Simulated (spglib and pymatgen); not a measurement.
# H4PbI3N: a form to analyse

This cell was written in a non-standard basis with a shifted origin.

```xyz
36
Lattice="3.3787 5.7621 -16.0903 6.8559 -4.9427 18.5329 -9.5185 -5.3620 -3.9189" Properties=species:S:1:pos:R:3 pbc="T T T"
H      2.9531    -4.3813     9.2686
H     -1.7845    -3.4757    -3.7159
H      1.7706    -2.9426    -0.9110
H      2.5699    -2.3820     0.4725
H      2.5301     2.4122    -9.1182
H      2.9919     2.9818   -10.6469
H      3.9223    -3.7489    10.5135
H      8.3401    -1.5267     8.5397
H      1.3088    -3.5123     0.6178
H      6.0853     2.9452    -6.3133
H     -2.0312    -1.9112    -3.2074
H      1.7308     1.8515   -10.5016
H     -7.4181    -4.7659    -2.4786
H     -3.0003    -2.5437    -4.4523
H     -3.1939    -3.0919    -2.8595
H      4.1159    -3.2007     8.9207
I      1.7034    -2.0891    -3.5697
I      1.8817    -5.3615     6.5855
I     -4.3631    -1.8702    -7.1853
I      1.9389    -1.8115     3.5907
I     -1.0169    -4.4810     2.4705
I     -0.0954    -0.4159    -9.5901
I      2.5973     1.5587    -6.4595
I     -0.9597    -0.9310    -0.5244
I      4.3961    -0.1145    -0.4391
I      5.2851    -4.4223    13.2465
I     -4.3180    -4.0408    -0.4852
I      5.2400    -2.2518     6.5463
N     -2.5106    -2.7549    -3.5649
N      2.1941     2.6675   -10.0668
N      2.1066    -3.1980     0.0377
N      3.4326    -3.5377     9.6261
Pb     0.8021    -1.2008    -6.7400
Pb     3.4986     0.6703    -3.2892
Pb     7.3232    -1.1245     4.0883
Pb    -3.0224     0.5941   -14.1174
```

Question: Determine the space group and list the independent atoms.

Answer: Orthorhombic, point group mmm, Pearson symbol oP36; the primitive cell holds 36 atoms. Sites, in one of the equivalent choices of origin:

Space group Pnma (No. 62); a = 10.5539 Å, b = 4.8298 Å, c = 17.4217 Å, α = β = γ = 90.00°

```
atom  site  symmetry       x       y       z
----  ----  --------  ------  ------  ------
H       4c       .m.  0.0354  0.2500  0.2726
H       4c       .m.  0.0223  0.2500  0.3696
H       8d         1  0.1433  0.0778  0.3264
Pb      4c       .m.  0.1686  0.7500  0.0587
I       4c       .m.  0.4772  0.2500  0.3838
I       4c       .m.  0.1922  0.2500  0.7147
I       4c       .m.  0.1579  0.7500  0.4879
N       4c       .m.  0.0852  0.2500  0.3240
```

Structure: Materials Project mp-1200366, relaxed with DFT. Worked out with spglib and pymatgen to 0.01 Å.
